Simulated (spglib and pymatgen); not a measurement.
Simulated powder pattern, Co Kα, λ = 1.79026 Å (kinematic, ideal powder, no thermal factors, no anomalous dispersion; the 14 strongest lines at most, above 1 %, up to 2θ = 90°):

```json
[
 {"2θ (°)": "37.31", "I/Imax (%)": "30"},
 {"2θ (°)": "37.39", "I/Imax (%)": "32"},
 {"2θ (°)": "38.35", "I/Imax (%)": "28"},
 {"2θ (°)": "40.69", "I/Imax (%)": "19"},
 {"2θ (°)": "40.98", "I/Imax (%)": "22"},
 {"2θ (°)": "41.05", "I/Imax (%)": "24"},
 {"2θ (°)": "46.56", "I/Imax (%)": "43"},
 {"2θ (°)": "46.63", "I/Imax (%)": "26"},
 {"2θ (°)": "48.71", "I/Imax (%)": "73"},
 {"2θ (°)": "48.91", "I/Imax (%)": "100"},
 {"2θ (°)": "52.05", "I/Imax (%)": "41"},
 {"2θ (°)": "53.62", "I/Imax (%)": "16"},
 {"2θ (°)": "69.37", "I/Imax (%)": "25"},
 {"2θ (°)": "73.63", "I/Imax (%)": "27"}
]
```

Which structure gives this pattern?
(A) Dy(Ni2B)6, Cmc2₁ (No. 36), a = 9.4649 Å, b = 7.2956 Å, c = 10.9021 Å, α = β = γ = 90.00°
(B) DyGaNi, C2/m (No. 12), a = 9.7307 Å, b = 4.1905 Å, c = 6.8435 Å, α = γ = 90.00°, β = 128.95°
(C) Dy2NiAs2, P6₃mc (No. 186), a = b = 4.1060 Å, c = 14.2811 Å, α = β = 90.00°, γ = 120.00°
(D) Y3Ni19B10, C2/m (No. 12), a = 13.1355 Å, b = 8.7021 Å, c = 5.7709 Å, α = γ = 90.00°, β = 91.26°

A, Dy(Ni2B)6, Cmc2₁ (No. 36), a = 9.4649 Å, b = 7.2956 Å, c = 10.9021 Å, α = β = γ = 90.00°

Other candidates: Y3Ni19B10, DFT-relaxed, Materials Project mp-1199550; Dy2NiAs2, DFT-relaxed, Materials Project mp-1206295; DyGaNi, DFT-relaxed, Materials Project mp-1225754.

Coordinates from mp-1202380 of the Materials Project (computed, not measured). By spglib and pymatgen, symprec 0.01 Å.
